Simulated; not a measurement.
## CaSiS3 (built on the sites of a database entry of CaSnO3): following an unstable mode

Wanted: the energy along a soft mode of CaSiS3 (built on the sites of a database entry of CaSnO3) and the structure at the end.

Program: an electronic-structure code. Level of theory: DFT LDA, scalar-relativistic, plane waves, PAW. Results are calculated unless marked as measured.

The structure was built from a prototype and need not be the compound's stable phase.

## (1) The structure

Symmetry: Pm-3m, No. 221, cubic system. The conventional cell has a = 4.989 Å, b = 4.989 Å, c = 4.989 Å, α = 90.00°, β = 90.00°, γ = 90.00°. Nearest to Ca lie 6 S at 2.49 Å. Nearest to Si lie 12 S at 3.53 Å. Nearest to S lie 2 Ca at 2.49 Å. Farther neighbours and most contacts between anions are not listed.

## (2) Response at finite wavevector

The cell comes from relaxations at this level that are not shown. Stability and thermal properties need the whole zone. Linear response on a 2×2×2 q mesh gives force constants as far as a supercell of that size would.

input.yaml reads:

```yaml
crystal:
  lattice:
    - [4.9888460449, 0.0, 0.0]
    - [0.0, 4.9888460449, 0.0]
    - [0.0, 0.0, 4.9888460449]
  atoms:
    - { symbol: Ca, position: [0.5, 0.5, 0.5] }
    - { symbol: Si, position: [0.0, 0.0, 0.0] }
    - { symbol: S, position: [0.0, 0.5, 0.5] }
    - { symbol: S, position: [0.5, 0.0, 0.5] }
    - { symbol: S, position: [0.5, 0.5, 0.0] }
kpoints:
  mp_grid: { grid: [6, 6, 6] }
hamiltonian:
  xc: lda
scf:
  occupations: { method: methfessel_paxton, width: 0.15 }
output:
  eigenvalues: true
phonons:
  method: dfpt
  qmesh: [2, 2, 2]
  temperatures: { t_max: 1000, t_step: 50 }
  qpath:
    path:
      - [[0.0, 0.0, 0.0], [0.0, 0.5, 0.0], [0.5, 0.5, 0.0], [0.0, 0.0, 0.0], [0.5, 0.5, 0.5], [0.0, 0.5, 0.0]]
      - [[0.5, 0.5, 0.5], [0.5, 0.5, 0.0]]
    npoints: 10
```

Run with:

```bash
dft run input.yaml --threads 4 --pin off --max-ram 7168MiB --backend cpu --events-out ev --progress --plain --runs-dir out
```

Numbers of over 12 decimals in the logs are rounded to 6 here.

The program printed:

```text
Engine: dft, aarch64-unknown-linux-gnu
Pseudopotentials: kind: paw
Pseudopotential: Ca, paw, valence charge 10, recommended cutoff 420 eV (normal), Ca.paw
Pseudopotential: Si, paw, valence charge 4, recommended cutoff 420 eV (normal), Si.paw
Pseudopotential: S, paw, valence charge 6, recommended cutoff 420 eV (normal), S.paw
Functional definition: SPW92
  exchange = slater_x
  correlation = pw_c
Crystal: 5 atoms, lattice volume = 124.165 Å³
Basis set: ecut = 420 eV, 2469 PW (Γ), exchange–correlation on 72×72×72 points (8 copies of the dense FFT grid, shifted against one another)
Bands: 21, of which v1, the nominal top of the filled ones, is band 16 counted from 1 (15 counted from 0)
Symmetry: 48 space group operations
k-points: 20 of 216
Non-local potential: Ca, projectors of the file, l = 0: 3, l = 1: 2, l = 2: 2
Non-local potential: Si, projectors of the file, l = 0: 2, l = 1: 2, l = 2: 2
Non-local potential: S, projectors of the file, l = 0: 2, l = 1: 2, l = 2: 2
PAW form: soft (Blöchl's): semilocal exchange-correlation on the pseudo side does not see the compensation charge
PAW frozen core: Ca, regenerated for the run's functional, and the local potential with it (the file was generated under x = pbe(κ = 0.804, μ = 0.219515), c = pbe(β = 0.066725))
PAW frozen core: Si, regenerated for the run's functional, and the local potential with it (the file was generated under x = pbe(κ = 0.804, μ = 0.219515), c = pbe(β = 0.066725))
PAW frozen core: S, regenerated for the run's functional, and the local potential with it (the file was generated under x = pbe(κ = 0.804, μ = 0.219515), c = pbe(β = 0.066725))
PAW one-centre angular grid: Ca, 110 points (default); XC on 64 Gauss nodes
PAW one-centre angular grid: Si, 110 points (default); XC on 64 Gauss nodes
PAW one-centre angular grid: S, 110 points (default); XC on 64 Gauss nodes
Initial density: superposition of atomic densities (neutral atoms: chi_scale 0, normalization atom), corrected by the library's trained network
Initial wavefunctions: pseudopotential atomic-orbital guess
Functional: x = slater, c = lda
SCF iter   1: F=—  HF=-4987.778749 eV  |F-HF|=—  |Δ(HF+E_count)|=         —  Δρ=5.21e-3  dr2=2.93e-2  ethr=1.77e-3  ⟨swp⟩=9.2  Hψ=2486  notcnv=0
preconditioner: auto → Kerker (q_TF=auto, 2.176 Å⁻¹)  [metal: Δε(μ)=0.064 eV  Ē_g=6.403 eV  σ=0.150 eV  W_gap=0.33  n_scr=18 (ndim 8)  ℏωp=16.3 eV  f_vac=0.000  D(μ)=5.23/eV (n_scr^D=32)]
SCF iter   2: F=—  HF=-4987.772921 eV  |F-HF|=—  |Δ(HF+E_count)|=   5.83e-3  S|Δr|=    0.00e0  Δρ=2.93e-3  dr2=1.09e-2  ethr=9.15e-5  ⟨swp⟩=1.4  Hψ=588  notcnv=0
SCF iter   3: F=—  HF=-4987.769800 eV  |F-HF|=—  |Δ(HF+E_count)|=   3.12e-3  S|Δr|=    0.00e0  Δρ=5.08e-4  dr2=2.99e-4  ethr=3.40e-5  ⟨swp⟩=2.3  Hψ=625  notcnv=0
SCF iter   4: F=—  HF=-4987.769757 eV  |F-HF|=—  |Δ(HF+E_count)|=   4.24e-5  S|Δr|=    0.00e0  Δρ=1.48e-4  dr2=3.50e-5  ethr=9.34e-7  ⟨swp⟩=2.7  Hψ=704  notcnv=0
SCF iter   5: F=—  HF=-4987.769748 eV  |F-HF|=—  |Δ(HF+E_count)|=   8.88e-6  S|Δr|=    0.00e0  Δρ=4.86e-5  dr2=4.25e-6  ethr=1.09e-7  ⟨swp⟩=2.0  Hψ=707  notcnv=0
SCF iter   6: F=—  HF=-4987.769747 eV  |F-HF|=—  |Δ(HF+E_count)|=   1.04e-6  S|Δr|=    0.00e0  Δρ=6.99e-6  dr2=1.16e-7  ethr=1.33e-8  ⟨swp⟩=2.4  Hψ=649  notcnv=0
SCF iter   7: F=—  HF=-4987.769748 eV  |F-HF|=—  |Δ(HF+E_count)|=   2.96e-7  S|Δr|=    0.00e0  Δρ=2.03e-6  dr2=8.80e-9  ethr=3.62e-10  ⟨swp⟩=2.1  Hψ=720  notcnv=0
SCF iter   8: F=—  HF=-4987.769748 eV  |F-HF|=—  |Δ(HF+E_count)|=   1.14e-9  S|Δr|=    0.00e0  Δρ=3.76e-7  dr2=3.22e-10  ethr=2.75e-11  ⟨swp⟩=2.2  Hψ=671  notcnv=0
SCF iter   9: F=—  HF=-4987.769748 eV  |F-HF|=—  |Δ(HF+E_count)|=  1.05e-10  S|Δr|=    0.00e0  Δρ=9.73e-8  dr2=1.78e-11  ethr=1.00e-12  ⟨swp⟩=2.0  Hψ=595  notcnv=0
SCF iter  10: F=-4987.769748 eV  HF=-4987.769748 eV  |F-HF|=1.82e-12  |Δ(HF+E_count)|=  3.64e-12  S|Δr|=    0.00e0  Δρ=1.66e-8  dr2=2.74e-13  ethr=1.00e-12  ⟨swp⟩=5.1  Hψ=1700  notcnv=0
SCF 1 converged in 10 iterations: F = -4987.769748 eV  dr2 = 2.74e-13
  greatest PAW one-centre occupation: 0.996 electrons in one spin orbital (limit 2), on the Ca atom at site 0 (counted from 0), in its partial waves of l = 0
Initial density: read from a saved state, or passed on in memory by an earlier SCF of this step, an earlier step, the calling program or the single point that the run made first
iter 1 solved again at ethr=1.13e-7 eV; its pass at ethr=3.10e-3 eV (dr2=3.61e-5 eV) is discarded
SCF iter   1: F=—  HF=-4987.769748 eV  |F-HF|=—  |Δ(HF+E_count)|=         —  Δρ=4.16e-7  dr2=2.05e-10  ethr=1.13e-7  ⟨swp⟩=3.0  Hψ=3686  notcnv=0
eigensolver tolerance schedule: the retry pair's looser diagonalisation over-reported the residual by 176274.15 of it (diagonalisation noise at an unbounded share of the residual, at the tolerance the schedule requests for it); recorded, not acted on — ethr = c·dr2/N_el stays at c = 1.0e-1
preconditioner: auto → Kerker (q_TF=auto, 2.176 Å⁻¹)  [metal: Δε(μ)=0.036 eV  Ē_g=6.403 eV  σ=0.150 eV  W_gap=0.20  n_scr=18 (ndim 8)  ℏωp=16.3 eV  f_vac=0.000  D(μ)=6.20/eV (n_scr^D=56)]
SCF iter   2: F=—  HF=-4987.769748 eV  |F-HF|=—  |Δ(HF+E_count)|=   1.15e-7  S|Δr|=    0.00e0  Δρ=2.07e-7  dr2=4.52e-11  ethr=1.00e-12  ⟨swp⟩=3.6  Hψ=1102  notcnv=0
SCF iter   3: F=—  HF=-4987.769748 eV  |F-HF|=—  |Δ(HF+E_count)|=  1.55e-11  S|Δr|=    0.00e0  Δρ=1.35e-7  dr2=1.92e-11  ethr=1.00e-12  ⟨swp⟩=4.9  Hψ=1279  notcnv=0
SCF iter   4: F=-4987.769748 eV  HF=-4987.769748 eV  |F-HF|=3.64e-12  |Δ(HF+E_count)|=  3.64e-12  S|Δr|=    0.00e0  Δρ=7.07e-8  dr2=5.69e-12  ethr=1.00e-12  ⟨swp⟩=2.5  Hψ=829  notcnv=0
SCF 2 converged in 4 iterations: F = -4987.769748 eV  dr2 = 5.69e-12
phonons: the bands overlap, so this run is a metal and interpolates without the dipole-dipole term. If the crystal is really an insulator or semiconductor, its LO-TO splitting is missing
NSCF: frozen V_eff on 20 k-points
WARN: eigensolver did not converge in 6 slots of this pass, the one above among them; of largest residual over every band (k=7): 1 band(s) unlocked (lowest unlocked band 20, counted from 0; max residual 1.42e-4 eV among the unlocked bands, 1.42e-4 eV over every band); of lowest unlocked band (k=4): band 20
NSCF: frozen V_eff on 64 k-points
DFPT response loops at q = (0, 0, 0) (fractional): preconditioner auto → Kerker (q_TF=auto, 2.176 Å⁻¹) (partly filled bands, converged f_vac=0.000); β = 1.00, the filter's whole step (`scf.mixing.beta` (0.50) is not read by the response loops under this deck's `scf.mixing.preconditioner`; to damp them name `kerker` or `kerker_dos`, under which they read `scf.mixing.beta`, and type it under 1.00, their step now; both keys bind the ground state too); Broyden in place of MSR1
NSCF: frozen V_eff on 128 k-points
DFPT response loops at q = (0, 0, -0.5) (fractional): mixed as the last ones told, above
NSCF: frozen V_eff on 128 k-points
DFPT response loops at q = (0, -0.5, -0.5) (fractional): mixed as the last ones told, above
NSCF: frozen V_eff on 128 k-points
DFPT response loops at q = (-0.5, -0.5, -0.5) (fractional): mixed as the last ones told, above
SCF converged after 10 iterations
Stability not checked: this state was not tested for a lower state beside it, because cold or Methfessel-Paxton smearing, or corrected tetrahedra, fill the levels in a way that the test cannot read (fill_not_monotonic; see scf.lower_state_search)
Free energy (F): -4987.769748 eV
Harris-Foulkes:  -4987.769748 eV  (|F-HF|=1.82e-12)
Internal energy: -4987.765004 eV  (E = F + TS)
E sigma→0 (E₀):  -4987.768562 eV
Entropy (-TS):   -0.004744 eV (-0.949 meV/atom)
Fermi energy:    3.777398 eV
--- Per-component energies (eV) ---
  E_band       = -168.904024
  E_kinetic    = 631.611176
  E_local      = -1494.763054  (includes V_loc(G=0)·N_el)
  E_nonlocal   = 183.734267
  E_hartree    = 533.919764
  E_xc         = -473.715878
  E_vxc        = -473.517534  (∫ρ·V_xc dr)
  E_paw        = -3007.080672  (= ΣΔE_a)
  E_vpaw       = -83.808417  (= ΣTr[D̂ρ^β])
  E_aug_tail   = 0.000008  (compensation charges beyond the density's cutoff)
  E_ewald      = -1362.297704
  E_core_change = 0.827089  (= ΣΔE_core)
  E_smearing   = -0.004744  (= −TS)
  E_closure    = -0.000000  (closes the sum)
  Σ components = -4987.769748   (vs F -4987.769748, Δ=0.00e0)
--- Band table (eV; the first three rows and the last of 20) ---
  k-point 0: bands = [... 12 lower, 3.2318, 3.2318, 3.9817, 3.9817, 3.9817, 6.0537, 6.0537, 6.0537, ... 1 higher]
  k-point 1: bands = [... 12 lower, 3.0549, 3.1003, 3.5695, 3.9141, 3.9141, 5.5968, 5.8745, 5.8745, ... 1 higher]
  k-point 2: bands = [... 12 lower, 2.5597, 2.8640, 3.0016, 3.9330, 3.9330, 4.7429, 5.5287, 5.5287, ... 1 higher]
  k-point 19: bands = [... 12 lower, 2.3746, 2.3746, 4.3307, 4.3307, 4.3307, 6.0013, 6.0013, 6.0013, ... 1 higher]
--- Phonons (Γ-DFPT): 4 representative perturbations + reference (Σ response iterations 12) ---
  ASR residual: 1.176e-5 → 0.000e0 eV/Å²; symmetrization residual: 7.974e-7 eV/Å²
  ASR residual per site (eV/Å²): 1.18e-5 2.80e-6 6.90e-6 6.90e-6 6.90e-6
  Γ frequencies (cm⁻¹): -238.82 -238.82 -238.82 -146.87 -146.87 -146.87 -93.92 -93.92 -93.92 0.00 0.00 0.00 475.75 475.75 475.75
--- Phonons (arbitrary-q DFPT): 4 irreducible q on the 2×2×2 mesh ---
  q = [0.0000, 0.0000, 0.0000] (star 1, of the zone-centre solve; hermiticity 1.04e-7, symmetrization 3.39e-14): -238.82 -238.82 -238.82 -146.87 -146.87 -146.87 -93.92 -93.92 -93.92 -0.00 -0.00 0.00 475.75 475.75 475.75
  q = [0.0000, 0.0000, -0.5000] (star 3, 9 solved perturbations in 504 linear systems a pass and spin channel, the states on 64 of 216 k-point pairs; hermiticity 2.39e-7, symmetrization 4.29e-14): -221.26 -221.26 -186.53 -159.16 -144.90 -139.59 -139.59 -110.63 -110.63 -87.80 -87.80 305.25 350.76 474.18 474.18
  q = [0.0000, -0.5000, -0.5000] (star 3, 9 solved perturbations in 504 linear systems a pass and spin channel, the states on 64 of 216 k-point pairs; hermiticity 1.30e-7, symmetrization 1.72e-14): -223.41 -223.41 -173.18 -164.47 -154.92 -154.92 -119.47 -119.47 -110.17 -105.74 297.54 297.54 360.47 360.93 473.06
  q = [-0.5000, -0.5000, -0.5000] (star 1, 4 solved perturbations in 184 linear systems a pass and spin channel, the states on 64 of 216 k-point pairs; hermiticity 7.67e-9, symmetrization 2.06e-13): -239.04 -239.04 -239.04 -170.72 -170.72 -170.72 -50.85 -50.85 -50.85 293.15 293.15 293.15 363.40 373.50 373.50
  sum rule: each row above includes the acoustic sum rule's correction from the zone centre's row sums; it moved no ω² by more than (0.28 cm⁻¹)²
  mesh force constants: q→R imaginary residual 3.98e-18; ASR residual 1.176e-5 → 0.000e0 eV/Å²; symmetrization residual 2.309e-14 eV/Å²
  interpolated dispersion: 62 rows × 15 modes
  density of states and harmonic sums: on the 14×14×14 q-mesh, interpolated from the force constants of a 2×2×2 supercell (no non-analytic term)
  largest difference from the sums on the solved wave vectors: F 1.91e-1 eV, S 2.69e-4 and C_V 8.21e-5 eV/K
  zero-point energy: 0.107460 eV/cell   skipped modes (ω ≤ 0): 1161, of them read as no rigid motion or as one in doubt: 1158 (9.596e0 modes/cell left out, lowest -239.04 cm⁻¹)   left out of the sums: 6.40e-1 of the cell's modes: C_V's classical limit lies that fraction below 3 k_B per atom; for a crystal, a wire or a layer, F and S can be off by more, and a phonons.interpolated_qmesh denser along its periods is the remedy for the sampling
```

Run time: 91 s. Hardware: 4 threads of Arm Neoverse V2, shared host; peak memory 0.76 GiB.

This step gave:

```
volume per atom                                         : 24.83 Å³
gap on the k-mesh                                       : 0 eV
sum-rule residual before enforcement                    : 1.18e-5 eV/Å²
lowest frequency on the path                            : -239.0 cm⁻¹
point group                                             : m-3m
highest frequency on the path or at a solved wavevector : 475.8 cm⁻¹
highest optical mode at the zone centre (no LO-TO term) : 475.8 cm⁻¹
lowest optical zone-centre mode                         : -238.8 cm⁻¹
lowest mode on the q mesh (acoustic modes at Γ apart)   : -239.0 cm⁻¹
```

Frequencies (cm⁻¹) solved at each irreducible wavevector; negative means imaginary. Frequencies by wavevector, by row:

```tsv
q in reciprocal lattice units	star	mode 1	mode 2	mode 3	mode 4	mode 13	mode 14	mode 15
0 0 0	1	-238.8	-238.8	-238.8	-146.9	475.8	475.8	475.8
0 0 -0.5	3	-221.3	-221.3	-186.5	-159.2	350.8	474.2	474.2
0 -0.5 -0.5	3	-223.4	-223.4	-173.2	-164.5	360.5	360.9	473.1
-0.5 -0.5 -0.5	1	-239	-239	-239	-170.7	363.4	373.5	373.5
```

Interpolated from a 2×2×2 q mesh. The phonon branches at the labelled points (cm⁻¹):

```tsv
point	branch 1	branch 2	branch 3	branch 4	branch 12	branch 13	branch 14	branch 15
Γ	-239	-239	-239	-147	0	476	476	476
halfway	-230	-230	-213	-168	167	438	475	475
X	-221	-221	-186	-159	305	351	474	474
halfway	-220	-205	-199	-180	301	356	439	474
M	-223	-223	-173	-164	298	360	361	473
halfway	-224	-218	-202	-170	162	438	438	474
Γ	-239	-239	-239	-147	0	476	476	476
halfway	-224	-224	-184	-170	160	438	439	439
R	-239	-239	-239	-171	293	363	374	374
halfway	-225	-215	-207	-177	298	361	439	440
X	-221	-221	-186	-159	305	351	474	474
jump to R	-239	-239	-239	-171	293	363	374	374
halfway	-230	-230	-214	-169	295	364	367	440
M	-223	-223	-173	-164	298	360	361	473
```

Symmetry leaves 4 wavevectors to solve. The lowest mode among them, the acoustic zeros apart, lies at q = (-0.5, -0.5, -0.5) and is imaginary, 239.0i cm⁻¹, so the energy falls along it.

## (3) The mode frozen in, largest atomic shift 0 Å

The mode followed lies at Γ with frequency 238.8i cm⁻¹ and is 3-fold degenerate, one of the unstable modes though not the softest. At small amplitude the distorted cell has space group no. 38 by a symmetry search on the positions. The undistorted cell that holds it gives the zero of energy on the same k mesh.

input.yaml, the sections that differ from step 2:

```yaml
output:
  forces: true
  stress: true
  eigenvalues: true
# crystal, kpoints, hamiltonian, scf: as in step 2
# phonons: removed
```

The program printed:

```text
[...]
Crystal: 5 atoms, lattice volume = 124.165 Å³
Basis set: ecut = 420 eV, 2469 PW (Γ)
Bands: 21, of which v1, the nominal top of the filled ones, is band 16 counted from 1 (15 counted from 0)
Symmetry: 48 space group operations
[...]
k-points: 20 of 216
[...]
k-point 0: bands = [... 12 lower, 3.2318, 3.2318, 3.9817, 3.9817, 3.9817, 6.0537, 6.0537, 6.0537, ... 1 higher]
  k-point 1: bands = [... 12 lower, 3.0549, 3.1003, 3.5695, 3.9140, 3.9140, 5.5968, 5.8745, 5.8745, ... 1 higher]
  k-point 2: bands = [... 12 lower, 2.5597, 2.8640, 3.0016, 3.9330, 3.9330, 4.7429, 5.5287, 5.5287, ... 1 higher]
  k-point 19: bands = [... 12 lower, 2.3746, 2.3746, 4.3307, 4.3307, 4.3307, 6.0013, 6.0013, 6.0013, ... 1 higher]
[key lines of the parts left out:]
SCF converged after 7 iterations
Free energy (F): -4987.769741 eV
Fermi energy:    3.777376 eV
P = ⅓ Tr σ = -0.0099 GPa (-0.099 kbar)
```

Elapsed: 0.99 s, on 4 threads; peak memory 0.38 GiB; 3.4 s of CPU time.

This step gave:

```
pressure                         : -0.009857 GPa
energy from the undistorted cell : 0 meV/atom
```

The run ends at a pressure of -0.01 GPa.

## (4) The mode frozen in, largest atomic shift 0.6 Å

The atoms are moved along the unstable eigenvector, the largest shift by 0.6 Å, with the cell fixed.

input.yaml, the sections that differ from step 3:

```yaml
crystal:
  lattice:
    - [4.9888460449, 0.0, 0.0]
    - [0.0, 4.9888460449, 0.0]
    - [0.0, 0.0, 4.9888460449]
  atoms:
    - { symbol: Ca, position: [0.5, 0.5016951978, 0.5016951978] }
    - { symbol: Si, position: [0.0, 0.0850425258, 0.0850425258] }
    - { symbol: S, position: [0.0, 0.4617639153, 0.4617639153] }
    - { symbol: S, position: [0.5, -0.0001454062, 0.4617639153] }
    - { symbol: S, position: [0.5, 0.4617639153, -0.0001454062] }
# kpoints, hamiltonian, scf, output: as in step 3
```

The program printed:

```text
[...]
Crystal: 5 atoms, lattice volume = 124.165 Å³
Basis set: ecut = 420 eV, 2469 PW (Γ)
Bands: 21, of which v1, the nominal top of the filled ones, is band 16 counted from 1 (15 counted from 0)
Symmetry: 4 space group operations
[...]
k-points: 52 of 216 (time reversal used)
[...]
k-point 0: bands = [... 12 lower, 3.0089, 3.0445, 3.7999, 3.8356, 3.9612, 5.5512, 6.4626, 6.8774, ... 1 higher]
  k-point 1: bands = [... 12 lower, 2.8539, 2.9105, 3.4798, 3.7267, 3.8620, 5.4929, 6.4149, 6.7657, ... 1 higher]
  k-point 2: bands = [... 12 lower, 2.4769, 2.5799, 3.0579, 3.6859, 3.6984, 5.2108, 6.2565, 6.6039, ... 1 higher]
  k-point 51: bands = [... 12 lower, 2.2347, 2.2576, 3.8104, 4.1993, 4.2352, 6.4379, 6.5282, 7.1036, ... 1 higher]
[key lines of the parts left out:]
SCF converged after 7 iterations
Free energy (F): -4989.092026 eV
Fermi energy:    3.586852 eV
P = ⅓ Tr σ = 0.3548 GPa (3.548 kbar)
```

The job ended after 3.1 s (4 threads; peak memory 0.39 GiB).

This step gave:

- pressure: 0.3548 GPa
- energy from the undistorted cell: -264.5 meV/atom

The energy, extrapolated to zero smearing, is -264.48 meV/atom against the undistorted cell.

The run ends at a pressure of 0.35 GPa, with forces up to 2.5 eV/Å.

## (5) Energy along the mode, all amplitudes (two of the runs are shown above)

An imaginary frequency means negative curvature, so the energy should fall and then rise again as anharmonic terms take over.

This step gave:

```yaml
depth_at_the_lowest_point_sampled: 264.5 meV/atom
largest_atomic_shift_at_that_point: 0.6 Å
```

Table of energy from the parent by largest atomic shift:

```tsv
largest atomic shift (Å)	energy from the parent (meV/atom)
0.000	0
0.040	-1.37
0.080	-5.48
0.140	-16.6
0.220	-40.4
0.320	-83.3
0.450	-158
0.600	-264
```

Displacement at unit largest shift by atom:

```tsv
atom	x (Å)	y (Å)	z (Å)	size
Ca1	0.000	0.014	0.014	0.020
Si2	0.000	0.707	0.707	1.000
S3	0.000	-0.318	-0.318	0.450
S4	0.000	-0.001	-0.318	0.318
S5	0.000	-0.318	-0.001	0.318
```

The lowest of the steps tried is the last one, at 0.6 Å, 264 meV/atom below the parent; the bottom of the well need not coincide with a step.

(Part 1 of 3 ends here.)

[Logs are printed without paths, hosts, clocks, repeated set-up lines and the standing remarks that a program may print on its own settings, such as how far it seeks lower states.]

[Hosts, paths, dates, database ids (printed as entryN), source tags and the programs' standing remarks are cut or masked in the printed files.]
